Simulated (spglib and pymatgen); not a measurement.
This cell was written in a non-standard basis with a shifted origin.

```yaml
crystal:
  lattice:
    - [-2.73393, 0.00000, 15.50854]
    - [2.73393, 10.83086, -15.50854]
    - [-8.14108, -5.41543, 15.50854]
  atoms:
    - { symbol: Al, position: [0.32832, 0.04091, 0.88082] }
    - { symbol: Al, position: [0.44932, 0.66191, 0.88082] }
    - { symbol: Al, position: [0.35342, 0.33061, 0.96822] }
    - { symbol: Al, position: [0.82242, 0.04041, 0.38782] }
    - { symbol: Al, position: [0.98242, 0.45961, 0.96822] }
    - { symbol: Al, position: [0.45142, 0.16941, 0.38782] }
    - { symbol: Al, position: [0.35552, 0.83811, 0.47522] }
    - { symbol: Al, position: [0.47652, 0.45911, 0.47522] }
    - { symbol: Se, position: [0.24502, 0.60821, 0.26482] }
    - { symbol: Se, position: [0.08242, 0.69471, 0.19082] }
    - { symbol: Se, position: [0.69232, 0.01831, 0.58962] }
    - { symbol: Se, position: [0.61542, 0.47861, 0.26482] }
    - { symbol: Se, position: [0.18942, 0.02141, 0.09122] }
    - { symbol: Se, position: [0.72002, 0.31761, 0.67802] }
    - { symbol: Se, position: [0.08482, 0.18241, 0.67802] }
    - { symbol: Se, position: [0.72242, 0.80531, 0.16522] }
    - { symbol: Se, position: [0.59622, 0.69381, 0.67802] }
    - { symbol: Se, position: [0.59902, 0.18191, 0.16522] }
    - { symbol: Se, position: [0.23752, 0.10671, 0.76642] }
    - { symbol: Se, position: [0.55982, 0.89181, 0.09122] }
    - { symbol: Se, position: [0.20582, 0.31811, 0.19082] }
    - { symbol: Se, position: [0.56732, 0.39331, 0.58962] }
    - { symbol: Se, position: [0.20862, 0.80621, 0.67802] }
    - { symbol: Se, position: [0.11252, 0.48171, 0.76642] }
    - { symbol: Tl, position: [0.79852, 0.09501, 0.24542] }
    - { symbol: Tl, position: [0.62892, 0.52761, 0.11062] }
    - { symbol: Tl, position: [0.00632, 0.40501, 0.11062] }
    - { symbol: Tl, position: [0.14132, 0.52371, 0.60202] }
    - { symbol: Tl, position: [0.66352, 0.97631, 0.75402] }
    - { symbol: Tl, position: [0.01792, 0.90031, 0.60202] }
    - { symbol: Tl, position: [0.78692, 0.59971, 0.75402] }
    - { symbol: Tl, position: [0.17592, 0.97241, 0.24542] }
```

### Question
Reduce this cell to its standard setting and name the space group.

### Answer
Monoclinic, point group 2/m, Pearson symbol mS64; the primitive cell holds 32 atoms. Sites, in one of the equivalent choices of origin:

Space group C2/c (No. 15); a = 10.8143 Å, b = 10.8309 Å, c = 15.7477 Å, α = 90.00°, β = 100.00°, γ = 90.00°

```
atom  site  symmetry       x       y       z
----  ----  --------  ------  ------  ------
Al      8f         1  0.1451  0.4355  0.3394
Al      8f         1  0.1014  0.1895  0.1622
Tl      8f         1  0.2837  0.0613  0.3815
Tl      8f         1  0.4620  0.3117  0.1108
Se      8f         1  0.0442  0.3125  0.4332
Se      8f         1  0.2564  0.3117  0.2519
Se      4e         2  0.0000  0.5676  0.2500
Se      4e         2  0.0000  0.0562  0.2500
Se      8f         1  0.2066  0.0648  0.0712
```

Structure: Materials Project mp-863762, relaxed with DFT. By spglib and pymatgen, symprec 0.01 Å.
